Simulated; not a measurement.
**Quick settings and what they miss: CaZn (P1, 2 atoms in the cell)**

Self-consistent single point.

```yaml
crystal:
  lattice:
    - [3.64868, 0.00000, 0.00000]
    - [0.00000, 3.64868, 0.00000]
    - [0.00000, 0.00000, 3.64868]
  atoms:
    - { symbol: Ca, position: [0.98661, 0.00118, 0.00724] }
    - { symbol: Zn, position: [0.51339, 0.49882, 0.49276] }
```

Computed with r2SCAN, harder PAW files (source: dft) made with PBE (plane waves).

Base settings: basis.ecutwfc = 660 eV; kpoints.mp_grid.grid = 7 7 7; kpoints.mp_grid.shift = 0.5 0.5 0.5; hamiltonian.xc = r2scan; hamiltonian.pseudopotentials = {kind: paw, source: dft}; scf.occupations.method = methfessel_paxton; scf.occupations.width = 0.2 eV.

Tight run (finer mesh or higher cutoff; not a proven limit): basis.ecutwfc: 660 eV → 925 eV; kpoints.mp_grid.grid: 7 7 7 → 10 10 10; scf.convergence.dr2_threshold: default (1e-07 eV) → 1e-09 eV. It gave Fermi level (on the code's own zero) 8.52 eV; pressure 0.17 GPa; largest force (vector length) 0.280 eV/Å.

Quick runs, as changes from the base:
- A: the base itself
- B: kpoints.mp_grid.grid: 7 7 7 → 4 4 4; scf.convergence.dr2_threshold: default (1e-07 eV) → 0.001 eV
- C: basis.ecutwfc: 660 eV → 395 eV; kpoints.mp_grid.grid: 7 7 7 → 1 1 1
- D: basis.ecutwfc: 660 eV → 395 eV; kpoints.mp_grid.grid: 7 7 7 → 6 6 6; scf.convergence.dr2_threshold: default (1e-07 eV) → 0.0001 eV
- E: basis.ecutwfc: 660 eV → 330 eV; kpoints.mp_grid.grid: 7 7 7 → 4 4 4; hamiltonian.xc: r2scan → lda [LDA (PW92)]
- F: basis.ecutwfc: 660 eV → 530 eV; kpoints.mp_grid.grid: 7 7 7 → 6 6 6; scf.occupations.width: 0.2 eV → 0.136 eV; scf.convergence.dr2_threshold: default (1e-07 eV) → 0.001 eV

Energies are extrapolated to zero smearing width, which holds to low order in the width alone.

Dashes: energy of E, another energy zero; count of E, another kind of functional, whose work the count does not hold.

† marks runs with another functional, U, potentials or spin treatment: their distance from the tight run is not a convergence error alone.

The count of work is k-points × plane waves × bands × iterations; it is no time. 

Pressures in the table are the program's without its Pulay estimate, at a fixed set of plane waves; the tight run's value above holds the estimate.

The starting cell comes from a database of computed structures (which also holds hypothetical and non-ambient phases and stackings), without a prior relaxation at this level. Its atoms were displaced at random from the sites of space group no. 221.

| run | energy less tight (meV/atom) | pressure less tight (GPa) | largest miss in a force vector (eV/Å) | count of work / tight |
|---|---|---|---|---|
| A | -1.3 | 0.01 | 0.005 | 0.19 |
| B | 67.7 | 0.06 | 0.006 | 0.023 |
| C | 4204.3 | -37.49 | 1.662 | 0.0045 |
| D | 975.0 | -48.32 | 0.001 | 0.042 |
| E† | – | -218.78 | 0.017 | – |
| F | 0.8 | -1.13 | 0.001 | 0.057 |

Among the runs at the tight run's level, the energy misses run from 0.8 to 4204.3 meV/atom.

Keys are those of the program.
